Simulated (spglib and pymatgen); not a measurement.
This cell was written in a non-standard basis with a shifted origin.

```xyz
13
Lattice="2.7574 6.1227 -1.5704 -0.6420 -0.8116 8.5914 -2.0675 -10.6458 6.7301" Properties=species:S:1:pos:R:3 pbc="T T T"
Ca    -1.9533    -9.2855    12.8659
Ca     0.1956    -5.0033     5.0872
Ca    -0.7027    -6.6335    10.4830
O     -1.5579    -8.8541     6.6593
O     -1.7066    -8.9054    10.4812
O     -0.5922    -3.5627     3.2234
O     -0.6048    -3.5508     7.1870
O      0.0381    -5.0624     9.0714
O     -0.5452    -6.5744     6.4988
O      0.5599    -0.9488     6.7369
O      1.0005    -0.0419     2.1030
P      0.5404    -3.9972     8.1141
P     -1.0475    -7.6395     7.4559
```

Task: What is the symmetry of this crystal? Give space group, standard cell and sites.

Result: Trigonal, point group -3m, Pearson symbol hR13; the primitive cell holds 13 atoms. Sites, in one of the equivalent choices of origin:

Space group R-3m, hexagonal axes (No. 166); a = 5.227 Å, b = 5.227 Å, c = 18.602 Å, α = 90.00°, β = 90.00°, γ = 120.00°

```json
[
 {"atom": "Ca", "site": "3a", "symmetry": "-3m", "x": "0.0000", "y": "0.0000", "z": "0.0000"},
 {"atom": "Ca", "site": "6c", "symmetry": "3m", "x": "0.0000", "y": "0.0000", "z": "0.2031"},
 {"atom": "P", "site": "6c", "symmetry": "3m", "x": "0.0000", "y": "0.0000", "z": "0.4050"},
 {"atom": "O", "site": "18h", "symmetry": ".m", "x": "0.1732", "y": "0.3465", "z": "0.0996"},
 {"atom": "O", "site": "6c", "symmetry": "3m", "x": "0.0000", "y": "0.0000", "z": "0.3234"}
]
```

Coordinates from mp-3487 of the Materials Project (computed, not measured). By spglib and pymatgen, symprec 0.01 Å.
